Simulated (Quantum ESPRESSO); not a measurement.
## YbRh: energy over the lowest against total spin moment, fitted and tested on a withheld row

System: YbRh, 1 Yb and 1 Rh in the cell, space group Pm-3m. Cell as run: a = 3.321, b = 3.321, c = 3.321 Å, angles 90.0, 90.0, 90.0°, 2 atoms. From the study “YbRh: energy against a fixed spin moment”.

Method: PBE; plane waves with SSSP 1.3 efficiency PBE potentials (Quantum ESPRESSO 7.5). Settings shared by all rows: cutoff 816.34 eV, 8×8×8 k-mesh, fermi-dirac occupations, smearing width 0.1 eV. Known weakness: open f shell state may not be lowest. The cell holds one seeded atom, so opposed orders, which may lie lower, cannot form in it. Open 4f shells have many stationary orbital fillings, so the state need not be the lowest, and spin-only moments miss the orbital part. Without a U the 4f states are treated as itinerant, which they seldom are.

Results; the value marked ? is withheld:

```
total spin moment (μB a cell)  energy over the lowest (meV a cell)
                            0                                  3.1
                        0.159                                  2.1
                        0.317                                  0.1
                      0.35118                                  0.0
                        0.476                                  2.9
                        0.634                                 20.5
                        0.793                                 56.5
                        0.951                                    ?
```

Q: Choose a law, fit it, and give the withheld energy over the lowest (total spin moment = 0.951 μB a cell).

**Law.** Time reversal makes the energy at fixed moment even in the moment, so it is expanded as a Landau series in M². In symbols, E = c0 + c2 M² + c4 M⁴ + c6 M⁶, with energy over the lowest in meV a cell.

**Fit.** Least squares on 7 rows gives c0 = 3.3806, c2 = -66.33, c4 = 322.578 and c6 = -131.497.

```
total spin moment (μB a cell)  computed    fit  computed − fit
                            0       3.1   3.38           -0.28
                        0.159       2.1   1.91            0.19
                        0.317       0.1  -0.16            0.26
                      0.35118       0.0  -0.14            0.14
                        0.476       2.9   3.38           -0.48
                        0.634      20.5  20.30            0.20
                        0.793      56.5  56.53           -0.03
```

The fit has a minimum at M = 0.332 μB a cell. Its quadratic term is negative, which makes M = 0 a maximum of the fitted curve.

**Prediction.** At total spin moment = 0.951 μB a cell the law predicts 109.97 meV a cell. The computed value is 109.6 meV a cell, 0.37 below the prediction (0.3 % of it). The row lies beyond the fitted rows, so this is an extrapolation. The miss is 1.4 times the rms residual of the fit, 0.26.

Measured cost of this study's runs, whether or not they are used above (Quantum ESPRESSO's pw.x, PBE, spin-polarised, YbRh, 2 atoms, k-mesh 8×8×8, cutoff 816.3 eV), all on 2 MPI ranks of Arm Neoverse V2, shared host:

| run | runs | wall time |
| --- | --- | --- |
| SCF | 8 | 44 to 67 s each |
| SCF (altered settings) | 1 | 28 s |

[Logs and program files are shortened in this print: banners, set-up blocks, solver, clock and traceback lines can be left out without a mark of their own.]

[Logs are printed without paths, hosts, clocks, repeated set-up lines and the standing remarks that a program may print on its own settings, such as how far it seeks lower states.]

[Hosts, paths, dates, database ids (printed as entryN), source tags and the programs' standing remarks are cut or masked in the printed files.]

[Where a cell is said to come from a database of computed structures, the database is the Materials Project.]
